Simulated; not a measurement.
A self-consistent single point of BN (P6_3mc, 4 atoms in the cell) with the unnamed code

Level of theory: PBE, PAW files (plane waves; the unnamed code).

This input was run:

Input for the unnamed code:
```yaml
# BN
crystal:
  lattice:
    - [2.49545500, 0.00000000, 0.00000000]
    - [-1.24772700, 2.16112700, 0.00000000]
    - [0.00000000, 0.00000000, 4.13005500]
  atoms:
    - { symbol: B, position: [0.66666700, 0.33333300, 0.99972000] }
    - { symbol: B, position: [0.33333300, 0.66666700, 0.49972000] }
    - { symbol: N, position: [0.66666700, 0.33333300, 0.62528000] }
    - { symbol: N, position: [0.33333300, 0.66666700, 0.12528000] }
basis:
  ecutwfc: 420.0
kpoints:
  mp_grid: { grid: [12, 12, 7] }
hamiltonian:
  xc: pbe
  pseudopotentials: { paw: { folder: ./paw }, kind: paw }
scf:
  occupations: { method: fixed }
output:
  forces: true
  eigenvalues: true
  stress: true
```

Output, abridged:

```
WARN the atoms were moved onto the symmetric positions of the space group found under crystal.symmetry.tolerance 1.0e-5 (fractional …
Pseudopotentials: kind: paw
Pseudopotential: B, paw, valence charge 3
Pseudopotential: N, paw, valence charge 5
Crystal: 4 atoms, lattice volume = 22.273 Å³
Basis set: ecut = 420 eV, 415 PW (Γ), exchange–correlation on 36×36×60 points (8 copies of the dense FFT grid, shifted against one another)
Bands: 12, of which v1, the nominal top of the filled ones, is band 8 counted from 1 (7 counted from 0)
Symmetry: 12 space group operations
Space group: P63mc (ITA 186), of the structure as read, at distance tolerance 2.8e-5 Å
k-points: 76 of 1008 (time reversal used)
Initial density: superposition of atomic densities (chi_scale 0.1, normalization cell, long waves kept (reshape's long-wave potential 0.00 eV rms))
Initial wavefunctions: pseudopotential atomic-orbital guess
Eigensolver: davidson
Functional: x = pbe(κ = 0.804, μ = 0.2195149727645171), c = pbe(β = 0.06672455060314922)
SCF iter   1: F=—  HF=-1085.867389 eV  |F-HF|=—  |Δ(HF+E_count)|=         —  Δρ=1.59e-1  dr2=4.47e0  ethr=3.10e-3  ⟨swp⟩=4.1  Hψ=4186  notcnv=0  defer=87
all-band conjugate gradients solve this SCF's bands
preconditioner: auto → none
SCF iter   2: F=—  HF=-1084.468642 eV  |F-HF|=—  |Δ(HF+E_count)|=    1.40e0  Δρ=6.58e-2  dr2=5.21e-1  ethr=3.10e-3  ⟨swp⟩=2.4  Hψ=2443  notcnv=0  defer=99
SCF iter   3: F=—  HF=-1084.361018 eV  |F-HF|=—  |Δ(HF+E_count)|=   1.08e-1  Δρ=2.37e-2  dr2=7.25e-2  ethr=3.10e-3  ⟨swp⟩=2.5  Hψ=1579  notcnv=0  defer=132
SCF iter   4: F=—  HF=-1084.354846 eV  |F-HF|=—  |Δ(HF+E_count)|=   6.17e-3  Δρ=2.96e-3  dr2=7.03e-4  ethr=4.53e-4  ⟨swp⟩=3.0  Hψ=1672  notcnv=0  defer=148
SCF iter   5: F=—  HF=-1084.355123 eV  |F-HF|=—  |Δ(HF+E_count)|=   2.77e-4  Δρ=3.24e-4  dr2=1.31e-5  ethr=4.39e-6  ⟨swp⟩=2.8  Hψ=1645  notcnv=0  defer=148
SCF iter   6: F=—  HF=-1084.355094 eV  |F-HF|=—  |Δ(HF+E_count)|=   2.88e-5  Δρ=1.80e-5  dr2=1.84e-8  ethr=6.25e-10  ⟨swp⟩=5.8  Hψ=5437  notcnv=0
SCF iter   7: F=-1084.355094 eV  HF=-1084.355094 eV  |F-HF|=7.91e-10  |Δ(HF+E_count)|=   3.54e-8  Δρ=2.70e-6  dr2=1.25e-9  ethr=1.15e-10  ⟨swp⟩=1.6  Hψ=2801  notcnv=0
SCF 1 converged in 7 iterations: F = -1084.355094 eV  dr2 = 1.25e-9
SCF converged after 7 iterations
Free energy (F): -1084.355094 eV
Harris-Foulkes:  -1084.355094 eV  (|F-HF|=7.91e-10)
Internal energy: -1084.355094 eV  (E = F + TS)
E sigma→0 (E₀):  -1084.355094 eV
Fermi energy:    12.315164 eV
--- Per-component energies (eV) ---
  E_band       = 63.406216
  E_kinetic    = 374.584029
  E_local      = -307.430269  (includes V_loc(G=0)·N_el)
  E_nonlocal   = 84.968704
  E_hartree    = 95.918440
  E_xc         = -188.261089
  E_vxc        = -232.950048  (∫ρ·V_xc dr)
  E_paw        = -414.086751  (= ΣΔE_a)
  E_vpaw       = -47.604300  (= ΣTr[D̂ρ^β])
  E_aug_tail   = 0.001888  (compensation charges beyond the density's cutoff)
  E_ewald      = -730.050046
  E_smearing   = -0.000000  (= −TS)
  E_closure    = -0.000000  (closes the sum)
  Σ components = -1084.355094   (vs F -1084.355094, Δ=0.00e0)
--- Forces (eV/Å), atoms counted from 1 ---
  atom   1  B      0.00000000     0.00000000    -0.03775546
  atom   2  B     -0.00000000    -0.00000000    -0.03775546
  atom   3  N     -0.00000000    -0.00000000     0.03776216
  atom   4  N      0.00000000     0.00000000     0.03776216
  max |Σ_I F_I| component: 1.34e-5 eV/Å
--- Stress (GPa, compression-positive) ---
       29.144612      -0.000000       0.000000
       -0.000000      29.144612       0.000000
       -0.000000       0.000000      28.735414
  P = ⅓ Tr σ = 29.0082 GPa (290.082 kbar)
  The stress holds the Pulay correction. Without it, at fixed plane waves, as pw.x and ABINIT print it: P = 28.3941 GPa
--- Band table (eV; the first three rows and the last of 76) ---
  k-point 0: bands = ["-8.7976", "-4.3640", "0.8151", "10.0609", "10.0609", "12.0127", "12.3152", "12.3152", "20.9418", "20.9418", "21.2381", "22.5818"]
  k-point 1: bands = ["-8.6694", "-4.8437", "1.5206", "10.1525", "10.1525", "11.3147", "12.1753", "12.1753", "21.0958", "21.0958", "21.5248", "22.5627"]
  k-point 2: bands = ["-8.2879", "-5.8236", "3.1658", "9.6006", "10.4172", "10.4172", "11.8047", "11.8047", "21.5324", "21.5324", "21.9984", "22.5089"]
  k-point 75: bands = ["-2.9759", "-2.9759", "3.1541", "3.1541", "3.6751", "4.5073", "8.9895", "8.9895", "21.6174", "22.2434", "22.2434", "23.8091"]
```

The run converged in 7 iterations.

The starting cell comes from a database of computed structures (which also holds hypothetical and non-ambient phases and stackings), without a prior relaxation at this level. Its lattice was rescaled by a random factor within 2.5 % of one. With a pressure of about 29 GPa the cell is away from its equilibrium volume at this level. The unnamed code's pressure includes its estimate of the finite-basis (Pulay) stress. Without the estimate this run gives 28.39 GPa.
